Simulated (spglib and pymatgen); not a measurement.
**Li₃H₄Rh in Cmcm**

Space group Cmcm (No. 63); a = 3.7343 Å, b = 8.8718 Å, c = 8.7666 Å, α = 90.00°, β = 90.00°, γ = 90.00°

| atom | site | symmetry | x | y | z |
|---|---|---|---|---|---|
| Li | 8f | m.. | 0.0000 | 0.1620 | 0.5704 |
| Li | 4c | m2m | 0.0000 | 0.5121 | 0.2500 |
| H | 8f | m.. | 0.0000 | 0.0648 | 0.1228 |
| H | 8f | m.. | 0.0000 | 0.3329 | 0.1130 |
| Rh | 4c | m2m | 0.0000 | 0.2033 | 0.2500 |

Q: List all atoms of the conventional cell.

A: 32 atoms, in fractional coordinates:

```csv
atom,x,y,z
Li,0.0000,0.1620,0.5704
Li,0.0000,0.1620,0.9296
Li,0.0000,0.8380,0.0704
Li,0.0000,0.8380,0.4296
Li,0.5000,0.3380,0.0704
Li,0.5000,0.3380,0.4296
Li,0.5000,0.6620,0.5704
Li,0.5000,0.6620,0.9296
Li,0.0000,0.4879,0.7500
Li,0.0000,0.5121,0.2500
Li,0.5000,0.0121,0.2500
Li,0.5000,0.9879,0.7500
H,0.0000,0.0648,0.1228
H,0.0000,0.0648,0.3772
H,0.0000,0.9352,0.6228
H,0.0000,0.9352,0.8772
H,0.5000,0.4352,0.6228
H,0.5000,0.4352,0.8772
H,0.5000,0.5648,0.1228
H,0.5000,0.5648,0.3772
H,0.0000,0.3329,0.1130
H,0.0000,0.3329,0.3870
H,0.0000,0.6671,0.6130
H,0.0000,0.6671,0.8870
H,0.5000,0.1671,0.6130
H,0.5000,0.1671,0.8870
H,0.5000,0.8329,0.1130
H,0.5000,0.8329,0.3870
Rh,0.0000,0.2033,0.2500
Rh,0.0000,0.7967,0.7500
Rh,0.5000,0.2967,0.7500
Rh,0.5000,0.7033,0.2500
```

Coordinates from mp-697047 of the Materials Project (computed, not measured). (spglib and pymatgen; tolerance 0.01 Å.)
